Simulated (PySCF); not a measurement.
PySCF input (HF/def2-TZVPD):

```python
from pyscf import gto, scf, dft

mol = gto.M(
    atom='''
    C     1.61867528    0.01151370   -0.05790463
    C     0.15210933    0.08235962    0.04169663
    C    -0.93394338    0.66228183    0.42136136
    C    -1.12049636   -0.63362996   -0.32277600
    H     1.98897337   -0.90367361    0.41198806
    H     1.92841166   -0.02334365   -1.10591988
    H     2.09549333    0.86826272    0.41995368
    H    -1.43204361    1.47774204    0.91417112
    H    -1.40800904   -1.53412646    0.22085169
    H    -1.47089492   -0.62001220   -1.35530879
    ''',
    basis='def2-tzvpd',
    charge=0,
    spin=0,
    verbose=4,
)

mf = scf.RHF(mol).density_fit(auxbasis='def2-universal-jkfit')
mf.conv_tol = 1e-9
mf.max_cycle = 100
mf.max_memory = 1500
mf.kernel()
if not mf.converged:
    mf = mf.newton()
    mf.kernel(mf.make_rdm1())
mf.analyze()
```

Output:

```
PySCF version 2.14.0

[INPUT] verbose = 4
[INPUT] num. atoms = 10
[INPUT] num. electrons = 30
[INPUT] charge = 0
[INPUT] spin (= nelec alpha-beta = 2S) = 0
[INPUT] symmetry False subgroup None
[INPUT] Mole.unit = angstrom
[INPUT] Symbol           X                Y                Z      unit          X                Y                Z       unit  Magmom
[INPUT]  1 C      1.618675280000   0.011513700000  -0.057904630000 AA    3.058852963804   0.021757739680  -0.109423892044 Bohr   0.0
[INPUT]  2 C      0.152109330000   0.082359620000   0.041696630000 AA    0.287444974691   0.155637125523   0.078795211017 Bohr   0.0
[INPUT]  3 C     -0.933943380000   0.662281830000   0.421361360000 AA   -1.764897204051   1.251531275976   0.796257569874 Bohr   0.0
[INPUT]  4 C     -1.120496360000  -0.633629960000  -0.322776000000 AA   -2.117431243972  -1.197387088719  -0.609958239583 Bohr   0.0
[INPUT]  5 H      1.988973370000  -0.903673610000   0.411988060000 AA    3.758614938353  -1.707695628897   0.778544599991 Bohr   0.0
[INPUT]  6 H      1.928411660000  -0.023343650000  -1.105919880000 AA    3.644169892818  -0.044113105248  -2.089885688912 Bohr   0.0
[INPUT]  7 H      2.095493330000   0.868262720000   0.419953680000 AA    3.959908489553   1.640778744970   0.793597440203 Bohr   0.0
[INPUT]  8 H     -1.432043610000   1.477742040000   0.914171120000 AA   -2.706170221333   2.792527738356   1.727533047787 Bohr   0.0
[INPUT]  9 H     -1.408009040000  -1.534126460000   0.220851690000 AA   -2.660751466512  -2.899078849849   0.417349208247 Bohr   0.0
[INPUT] 10 H     -1.470894920000  -0.620012200000  -1.355308790000 AA   -2.779588556814  -1.171653251889  -2.561162427316 Bohr   0.0

nuclear repulsion = 108.523932724982
number of shells = 82
number of NR pGTOs = 274
number of NR cGTOs = 202
basis = def2-tzvpd
ecp = {}

******** <class 'pyscf.df.df_jk.DFRHF'> ********
method = DFRHF
initial guess = minao
damping factor = 0
level_shift factor = 0
DIIS = <class 'pyscf.scf.diis.CDIIS'>
diis_start_cycle = 1
diis_space = 8
diis_damp = 0
SCF conv_tol = 1e-09
SCF conv_tol_grad = None
SCF max_cycles = 100
direct_scf = False
Set gradient conv threshold to 3.16228e-05
Initial guess from minao.
******** <class 'pyscf.df.df.DF'> ********
auxbasis = def2-universal-jkfit
init E= -155.8835835844
  HOMO = -0.226075272167655  LUMO = 0.055511040187017  gap/eV = 7.66235
cycle= 1 E= -154.882373329341  delta_E=    1  |g|= 0.332  |ddm|=  2.9
  HOMO = -0.355269216905629  LUMO = 0.0682578271211817  gap/eV = 11.52476
cycle= 2 E= -154.921916363894  delta_E= -0.0395  |g|=  0.1  |ddm|= 0.725
  HOMO = -0.337811297273063  LUMO = 0.0728195598870773  gap/eV = 11.17383
cycle= 3 E= -154.925148361557  delta_E= -0.00323  |g|= 0.0457  |ddm|= 0.314
  HOMO = -0.342939191128242  LUMO = 0.0721703971979365  gap/eV = 11.29571
cycle= 4 E= -154.925725804582  delta_E= -0.000577  |g|= 0.00916  |ddm|= 0.126
  HOMO = -0.343544154305423  LUMO = 0.0721965551526841  gap/eV = 11.31288
cycle= 5 E= -154.925749597575  delta_E= -2.38e-05  |g|= 0.00223  |ddm|= 0.0284
  HOMO = -0.343207055954831  LUMO = 0.072224889313266  gap/eV = 11.30448
cycle= 6 E= -154.925752096196  delta_E= -2.5e-06  |g|= 0.000494  |ddm|= 0.015
  HOMO = -0.343241408319432  LUMO = 0.0722290944311448  gap/eV = 11.30553
cycle= 7 E= -154.925752277914  delta_E= -1.82e-07  |g|= 0.000147  |ddm|= 0.00638
[...]
cycle= 10 E= -154.925752293267  delta_E= -2.51e-10  |g|= 5.89e-06  |ddm|= 0.000132
  HOMO = -0.343210832309325  LUMO = 0.0722303448162612  gap/eV = 11.30473
Extra cycle  E= -154.925752293292  delta_E= -2.56e-11  |g|= 3.07e-06  |ddm|= 2.34e-05
converged SCF energy = -154.925752293292
**** SCF Summaries ****
Total Energy =                        -154.925752293292419
Nuclear Repulsion Energy =             108.523932724982430
One-electron Energy =                 -422.458012868015715
Two-electron Energy =                  159.008327849740823
Two-electron Coulomb Energy =          181.876275549450014
DFT Exchange-Correlation Energy =      -22.867947699709191
HOMO-LUMO gap [eV] =                    11.304730239367508
**** MO energy ****
MO #1   energy= -11.2419043340764  occ= 2
MO #2   energy= -11.2349053183402  occ= 2
MO #3   energy= -11.2281547500409  occ= 2
MO #4   energy= -11.2275494340239  occ= 2
MO #5   energy= -1.15754897064502  occ= 2
MO #6   energy= -0.987623866330413 occ= 2
MO #7   energy= -0.812347177927883 occ= 2
MO #8   energy= -0.724644465069087 occ= 2
MO #9   energy= -0.634356885828979 occ= 2
MO #10  energy= -0.604719087006411 occ= 2
MO #11  energy= -0.588235648389469 occ= 2
MO #12  energy= -0.55897205992931  occ= 2
MO #13  energy= -0.470514396009555 occ= 2
MO #14  energy= -0.405986820715238 occ= 2
MO #15  energy= -0.343210832309325 occ= 2
MO #16  energy= 0.0722303448162612 occ= 0
MO #17  energy= 0.09464025871769   occ= 0
MO #18  energy= 0.100736383707191  occ= 0
MO #19  energy= 0.120816818034736  occ= 0
MO #20  energy= 0.144245651509241  occ= 0
MO #21  energy= 0.157239364266814  occ= 0
MO #22  energy= 0.160826145247204  occ= 0
MO #23  energy= 0.1723137251822    occ= 0
MO #24  energy= 0.176751042196378  occ= 0
MO #25  energy= 0.202295139685777  occ= 0
MO #26  energy= 0.206172820205584  occ= 0
MO #27  energy= 0.21787818271193   occ= 0
MO #28  energy= 0.221664745036742  occ= 0
MO #29  energy= 0.247648453055633  occ= 0
MO #30  energy= 0.251819769697271  occ= 0
MO #31  energy= 0.282838277102882  occ= 0
MO #32  energy= 0.283117100779767  occ= 0
MO #33  energy= 0.300404153543903  occ= 0
MO #34  energy= 0.305402174649013  occ= 0
MO #35  energy= 0.308140819530206  occ= 0
MO #36  energy= 0.321357908709151  occ= 0
MO #37  energy= 0.331928042254012  occ= 0
MO #38  energy= 0.343031059668692  occ= 0
MO #39  energy= 0.345260184404449  occ= 0
MO #40  energy= 0.359414022915994  occ= 0
MO #41  energy= 0.36420364032919   occ= 0
MO #42  energy= 0.366001090633204  occ= 0
MO #43  energy= 0.377241750404831  occ= 0
MO #44  energy= 0.379790248234535  occ= 0
MO #45  energy= 0.386302287721887  occ= 0
MO #46  energy= 0.406554790970276  occ= 0
MO #47  energy= 0.420063435385877  occ= 0
MO #48  energy= 0.433145559125079  occ= 0
MO #49  energy= 0.438100909776532  occ= 0
MO #50  energy= 0.444496887388116  occ= 0
MO #51  energy= 0.448292019354955  occ= 0
MO #52  energy= 0.455909680559781  occ= 0
MO #53  energy= 0.458918966223162  occ= 0
MO #54  energy= 0.482429746247924  occ= 0
MO #55  energy= 0.486322095211871  occ= 0
MO #56  energy= 0.488027886186414  occ= 0
MO #57  energy= 0.500171413806953  occ= 0
MO #58  energy= 0.512161320042306  occ= 0
MO #59  energy= 0.51667244178772   occ= 0
MO #60  energy= 0.527408418205157  occ= 0
MO #61  energy= 0.533501790088974  occ= 0
MO #62  energy= 0.564739622655597  occ= 0
MO #63  energy= 0.570556727245988  occ= 0
MO #64  energy= 0.585756647894983  occ= 0
MO #65  energy= 0.596410124658603  occ= 0
MO #66  energy= 0.604572467765557  occ= 0
MO #67  energy= 0.622208730792759  occ= 0
MO #68  energy= 0.64142976171302   occ= 0
MO #69  energy= 0.64589705444354   occ= 0
MO #70  energy= 0.675755141989633  occ= 0
MO #71  energy= 0.715400746050235  occ= 0
MO #72  energy= 0.724578143634902  occ= 0
MO #73  energy= 0.741132213442587  occ= 0
MO #74  energy= 0.742773340694156  occ= 0
MO #75  energy= 0.766723994784971  occ= 0
MO #76  energy= 0.785037356617754  occ= 0
MO #77  energy= 0.78615173861019   occ= 0
MO #78  energy= 0.802521478358045  occ= 0
MO #79  energy= 0.819856874701763  occ= 0
MO #80  energy= 0.843840813588593  occ= 0
MO #81  energy= 0.866503717467597  occ= 0
MO #82  energy= 0.871923800315111  occ= 0
MO #83  energy= 0.879538285033806  occ= 0
MO #84  energy= 0.892914921797231  occ= 0
MO #85  energy= 0.896681060663307  occ= 0
MO #86  energy= 0.902145086595102  occ= 0
MO #87  energy= 0.925661703291593  occ= 0
MO #88  energy= 0.972894849410302  occ= 0
MO #89  energy= 1.0336431067055    occ= 0
MO #90  energy= 1.07702013088638   occ= 0
MO #91  energy= 1.09009344336391   occ= 0
MO #92  energy= 1.13973709983803   occ= 0
MO #93  energy= 1.16674868893939   occ= 0
MO #94  energy= 1.1947317468662    occ= 0
MO #95  energy= 1.19498204956536   occ= 0
MO #96  energy= 1.23838303873911   occ= 0
MO #97  energy= 1.31258701219868   occ= 0
MO #98  energy= 1.31788201123404   occ= 0
MO #99  energy= 1.35447408238502   occ= 0
MO #100 energy= 1.38172626795782   occ= 0
MO #101 energy= 1.41147819009009   occ= 0
MO #102 energy= 1.44985852937873   occ= 0
MO #103 energy= 1.50033386508889   occ= 0
MO #104 energy= 1.57014523418318   occ= 0
MO #105 energy= 1.57966756137047   occ= 0
MO #106 energy= 1.59707215722991   occ= 0
MO #107 energy= 1.62359528130494   occ= 0
[...]
```
